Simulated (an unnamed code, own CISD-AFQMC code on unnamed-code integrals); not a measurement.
CF2, SMILES `F[C]F` (lower singlet) (charge 0, multiplicity 1). This singlet lies 2.48 eV below the relaxed triplet at the level composite: frozen-core CCSD(T) with HF/cc-pVQZ and the correlation energy extrapolated as X^-3 from cc-pVTZ and cc-pVQZ, plus CCSDT(Q) minus CCSD(T) in cc-pVDZ // PBE0-D3(BJ)/def2-TZVP (unnamed code).

Cartesian coordinates (Å):
```xyz
3

F      1.0264    -0.2635     0.0000
C     -0.0002     0.5275     0.0000
F     -1.0263    -0.2641     0.0000
```
Charge 0, multiplicity 1.

Frozen-core correlation energies in cc-pVDZ at a geometry from PBE0-D3(BJ)/def2-TZVP, on an HF energy of -236.67322 Ha (<S^2> = 0.00, restricted and unstable towards unrestricted orbitals). Wave-function levels are from the unnamed code, the walk from an own CISD-AFQMC code on the unnamed code integrals (time step 0.005/Ha, trial state from CCSD amplitudes, largest double 0.10).

```json
[
 {"level": "MP2", "correlation energy (mHa)": "-483.6"},
 {"level": "CCSD", "correlation energy (mHa)": "-497.7"},
 {"level": "CCSD(T)", "correlation energy (mHa)": "-509.7"},
 {"level": "CCSDT(Q)", "correlation energy (mHa)": "-511.6"}
]
```

What correlation energy does phaseless AFQMC give, and where does it lie among these levels?

-511.2 ± 0.4 mHa (one standard error). AFQMC minus each level: MP2 -27.6 mHa, CCSD -13.6 mHa, CCSD(T) -1.5 mHa, CCSDT(Q) +0.4 mHa.
